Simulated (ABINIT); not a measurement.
ABINIT run on BaF₂ (Fm-3m, 3 atoms in the cell): self-consistent single point.

Method of the run: PBE, norm-conserving pseudopotentials (PseudoDojo nc-sr-05 PBE standard) (plane waves; ABINIT 10.0.3).

The change in words: lattice scaled by 0.98. Reference geometry:
```yaml
crystal:
  lattice:
    - [0.00000, 3.15645, 3.15645]
    - [3.15645, 0.00000, 3.15645]
    - [3.15645, 3.15645, 0.00000]
  atoms:
    - { symbol: Ba, position: [0.00000, 0.00000, 0.00000] }
    - { symbol: F, position: [0.25000, 0.25000, 0.25000] }
    - { symbol: F, position: [0.75000, 0.75000, 0.75000] }
```

Reference input (self-consistent single point, DFT, PBE, plane waves, norm-conserving pseudopotentials (PseudoDojo nc-sr-05 PBE standard)): pseudos = [Ba.upf, F.upf]; ecut = 42 Ha; ixc = 11; occopt = 1; ngkpt = 5 5 5; nshiftk = 1; shiftk = 0 0 0; potentials = PseudoDojo nc-sr-05 PBE standard; nband = 15; kptopt = 1; nstep = 50; tolvrs = 1e-12. This run's input differs from it in these lines:

```diff
@@ -5,5 +5,5 @@
 rprim
-         0.0000000000    3.1564450000    3.1564450000
-         3.1564450000    0.0000000000    3.1564450000
-         3.1564450000    3.1564450000    0.0000000000
+         0.0000000000    3.0933160000    3.0933160000
+         3.0933160000    0.0000000000    3.0933160000
+         3.0933160000    3.0933160000   -0.0000000000
 natom 3
@@ -14,4 +14,4 @@
          0.0000000000    0.0000000000    0.0000000000
-         1.5782225000    1.5782225000    1.5782225000
-         4.7346675000    4.7346675000    4.7346675000
+         1.5466580000    1.5466580000    1.5466580000
+         4.6399740000    4.6399740000    4.6399740000
       Angstrom
```

Log, with long lists cut:

```
--- !BeginCycle
solver: {iscf: 7, nstep: 50, nline: 4, wfoptalg: 0, }
tolerances: {tolvrs: 1.00E-12, }
...

     iter   Etot(hartree)      deltaE(h)  residm     vres2
 ETOT  1  -77.356138862552    -7.736E+01 1.322E-01 6.115E+02
 ETOT  2  -77.374194388881    -1.806E-02 6.577E-03 8.238E+02
 ETOT  3  -77.564599843335    -1.904E-01 1.998E-03 2.364E+01
 ETOT  4  -77.568256008439    -3.656E-03 4.967E-04 1.011E+00
 ETOT  5  -77.568368266940    -1.123E-04 1.302E-04 3.678E-02
   [... 6 lines left out ...]
 ETOT 12  -77.568370414550    -5.286E-12 5.377E-07 8.660E-10
 ETOT 13  -77.568370414551    -1.023E-12 1.696E-07 4.884E-11
 ETOT 14  -77.568370414547     4.135E-12 1.244E-07 4.030E-12
 ETOT 15  -77.568370414540     6.381E-12 3.905E-08 2.016E-13
 At SCF step   15       vres2   =  2.02E-13 < tolvrs=  1.00E-12 =>converged.

 Cartesian components of stress tensor (hartree/bohr^3)
  sigma(1 1)= -5.04545159E-05  sigma(3 2)=  0.00000000E+00
  sigma(2 2)= -5.04545159E-05  sigma(3 1)=  0.00000000E+00
  sigma(3 3)= -5.04545159E-05  sigma(2 1)=  0.00000000E+00

 ----iterations are completed or convergence reached----

 reduced coordinates (array xred) for    3 atoms
       0.000000000000      0.000000000000      0.000000000000
       0.250000000000      0.250000000000      0.250000000000
       0.750000000000      0.750000000000      0.750000000000
 cartesian forces (eV/Angstrom) at end:
    1      0.00000000000000    -0.00000000000000     0.00000000000000
    2     -0.00000000000000     0.00000000000000     0.00000000000000
   [... lines left out ...]
 Fermi (or HOMO) energy (eV) =   0.98921   Average Vxc (eV)=  -8.89897
   [... lines left out ...]
total_energy        : -7.75683704145404E+01
total_energy_eV     : -2.11074270274473E+03
band_energy         : -5.60458748580204E+00
...

-Cartesian components of stress tensor (GPa)         [Pressure=  1.4844E+00 GPa]
- sigma(1 1)= -1.48442286E+00  sigma(3 2)=  0.00000000E+00
- sigma(2 2)= -1.48442286E+00  sigma(3 1)=  0.00000000E+00
- sigma(3 3)= -1.48442286E+00  sigma(2 1)=  0.00000000E+00

 Calculation completed.
```

The run converged in 15 iterations. Against the reference run the free energy drops by 1.6 meV/atom, the pressure goes from -1.74 to 1.48 GPa and the gap on the mesh goes from 6.606 to 6.883 eV.

The starting cell comes from a database of computed structures (which also holds hypothetical and non-ambient phases and stackings), without a prior relaxation at this level. Its lattice was rescaled by a random factor within 2.5 % of one. For this run, on top of that: lattice scaled by 0.98.

Cost on one core of a shared machine: roughly 40 s.
